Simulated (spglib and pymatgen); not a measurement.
Simulated powder pattern, Cu Kα1, λ = 1.54056 Å (kinematic, ideal powder, no thermal factors, no anomalous dispersion; the 14 strongest lines at most, above 1 %, up to 2θ = 90°):

| 2θ (°) | I/Imax (%) |
|---|---|
| 6.37 | 19 |
| 12.76 | 36 |
| 25.69 | 7.4 |
| 33.15 | 21 |
| 33.79 | 17 |
| 38.59 | 100 |
| 38.96 | 19 |
| 42.40 | 7.2 |
| 52.06 | 17 |
| 57.68 | 6.2 |
| 59.22 | 20 |
| 70.31 | 15 |
| 72.93 | 14 |
| 73.18 | 17 |

Problem. Pick the candidate that matches the pattern.
A. TiNb3(AlC)2, P3m1 (No. 156), a = b = 3.1181 Å, c = 13.8607 Å, α = β = 90.00°, γ = 120.00°
B. TaTiAlC, P-3m1 (No. 164), a = b = 3.0878 Å, c = 13.8384 Å, α = β = 90.00°, γ = 120.00°
C. Ti3Nb(AlC)2, P3m1 (No. 156), a = b = 3.0679 Å, c = 13.8613 Å, α = β = 90.00°, γ = 120.00°

Solution. A, TiNb3(AlC)2, P3m1 (No. 156), a = b = 3.1181 Å, c = 13.8607 Å, α = β = 90.00°, γ = 120.00°

Other candidates: TaTiAlC, DFT-relaxed, Materials Project mp-1217909; Ti3Nb(AlC)2, DFT-relaxed, Materials Project mp-1217102.

Coordinates from mp-1216715 of the Materials Project (computed, not measured). Analysis: spglib and pymatgen, 0.01 Å.
